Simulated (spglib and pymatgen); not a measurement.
Space group P-1 (No. 2); a = 7.2605 Å, b = 9.0544 Å, c = 9.0805 Å, α = 108.19°, β = 97.09°, γ = 105.59°

```json
[
 {"atom": "Y", "site": "2i", "symmetry": "1", "x": "0.1227", "y": "0.0443", "z": "0.7541"},
 {"atom": "Y", "site": "2i", "symmetry": "1", "x": "0.9718", "y": "0.2970", "z": "0.0934"},
 {"atom": "Y", "site": "2i", "symmetry": "1", "x": "0.3583", "y": "0.1345", "z": "0.1772"},
 {"atom": "Ni", "site": "1a", "symmetry": "-1", "x": "0.0000", "y": "0.0000", "z": "0.0000"},
 {"atom": "Br", "site": "2i", "symmetry": "1", "x": "0.3596", "y": "0.4601", "z": "0.2749"},
 {"atom": "Br", "site": "2i", "symmetry": "1", "x": "0.2580", "y": "0.0864", "z": "0.4632"},
 {"atom": "Br", "site": "2i", "symmetry": "1", "x": "0.0869", "y": "0.3721", "z": "0.8223"},
 {"atom": "Br", "site": "2i", "symmetry": "1", "x": "0.4511", "y": "0.8183", "z": "0.0875"},
 {"atom": "Br", "site": "2i", "symmetry": "1", "x": "0.7858", "y": "0.2612", "z": "0.3525"}
]
```

Problem. Generate every atomic position in the conventional cell.

Solution. 17 atoms, in fractional coordinates:

| atom | x | y | z |
|---|---|---|---|
| Y | 0.1227 | 0.0443 | 0.7541 |
| Y | 0.8773 | 0.9557 | 0.2459 |
| Y | 0.0282 | 0.7030 | 0.9066 |
| Y | 0.9718 | 0.2970 | 0.0934 |
| Y | 0.3583 | 0.1345 | 0.1772 |
| Y | 0.6417 | 0.8655 | 0.8228 |
| Ni | 0.0000 | 0.0000 | 0.0000 |
| Br | 0.3596 | 0.4601 | 0.2749 |
| Br | 0.6404 | 0.5399 | 0.7251 |
| Br | 0.2580 | 0.0864 | 0.4632 |
| Br | 0.7420 | 0.9136 | 0.5368 |
| Br | 0.0869 | 0.3721 | 0.8223 |
| Br | 0.9131 | 0.6279 | 0.1777 |
| Br | 0.4511 | 0.8183 | 0.0875 |
| Br | 0.5489 | 0.1817 | 0.9125 |
| Br | 0.2142 | 0.7388 | 0.6475 |
| Br | 0.7858 | 0.2612 | 0.3525 |

The structure is the DFT-relaxed one (GGA, GGA+U or r2SCAN) of Materials Project entry mp-1188648. (spglib and pymatgen; tolerance 0.01 Å.)
